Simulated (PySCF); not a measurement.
Gas-phase reaction: 2 InCl + C2Cl4 ⇌ 2 InCl2 + 2 CCl

Computed with PySCF (xtb for GFN2) and rigid-rotor harmonic-oscillator thermochemistry at 1 bar. † marks an energy on the PBE0/def2-TZVP geometry and frequencies; other levels use their own. MP2 and CCSD(T) freeze the core. Open shells (unrestricted): InCl2 (multiplicity 2), CCl (multiplicity 2, electronic degeneracy 4); the rest are closed-shell singlets. GFN2 has no spin-polarisation term. Spin-orbit splitting is ignored; it lowers the true energy and changes the entropy of CCl. In: scalar-relativistic def2 core potential, no spin-orbit coupling. InCl2: computed as isolated molecules; such fragments, hydroxides, amides, oligomers or adducts are transient or little studied in the gas. MP2 isn't extrapolated to the basis-set limit; its ΔH°(298 K) is 791.4 kJ in def2-SVP and 847.4 kJ in def2-TZVPP. CCSD(T) isn't extrapolated to the basis-set limit; its ΔH°(298 K) is 742.2 kJ in def2-SVP and 748.1 kJ in def2-TZVPP. The harmonic model lacks anharmonicity and excited electronic states, which grow with temperature; levels with a mode under 35 cm⁻¹ are left out. Soft modes under 120 cm⁻¹ make the harmonic entropy rough for C2Cl4, InCl2.

| level | ΔE electronic, kJ | ΔH°(298 K), kJ | ΔS°(298 K), J/K | ΔG°(800 K), kJ |
|---|---|---|---|---|
| CCSD(T)/def2-TZVPP† | 767 | 748 | 241 | 555 |
| GFN2-xTB | 950 | 935 | 243 | 741 |
| M06-2X/def2-TZVP† | 761 | 742 | 241 | 550 |
| MP2/def2-SVP† | 810 | 791 | 241 | 599 |
| MP2/def2-TZVPP† | 866 | 847 | 241 | 655 |
| PBE/def2-TZVP† | 802 | 783 | 241 | 590 |
| PBE0/def2-SVP† | 813 | 794 | 241 | 602 |
| PBE0/def2-TZVP | 786 | 768 | 241 | 575 |
| LDA/def2-TZVP† | 949 | 930 | 241 | 738 |
| ωB97M-V/def2-TZVP† | 782 | 763 | 241 | 570 |
ΔH° is lowest at M06-2X/def2-TZVP† and highest at GFN2-xTB. No reference value is set beside these.
